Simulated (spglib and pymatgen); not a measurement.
This cell was written in a non-standard basis with a shifted origin.

```cif
data_Tl2
_chemical_formula_sum 'Tl2'
_space_group_name_H-M_alt 'P 1'
_space_group_IT_number 1
_cell_length_a 5.53239
_cell_length_b 3.38789
_cell_length_c 6.48730
_cell_angle_alpha 100.025
_cell_angle_beta 31.482
_cell_angle_gamma 90.000
loop_
_space_group_symop_operation_xyz
  'x, y, z'
loop_
_atom_site_label
_atom_site_type_symbol
_atom_site_fract_x
_atom_site_fract_y
_atom_site_fract_z
_atom_site_occupancy
Tl1 Tl 0.00066 0.37744 0.98008 1
Tl2 Tl 0.00066 0.87744 0.48008 1
```

Q: Determine the space group and list the independent atoms.

A: Cubic, point group m-3m, Pearson symbol cI2, bcc (W type) structure; the primitive cell holds 1 atom. Sites, in one of the equivalent choices of origin:

Space group Im-3m (No. 229); a = b = c = 3.912 Å, α = β = γ = 90.00°

```json
[
 {"atom": "Tl", "site": "2a", "symmetry": "m-3m", "x": "0.0000", "y": "0.0000", "z": "0.0000"}
]
```

Structure: Materials Project mp-39, relaxed with DFT. By spglib and pymatgen, symprec 0.01 Å.
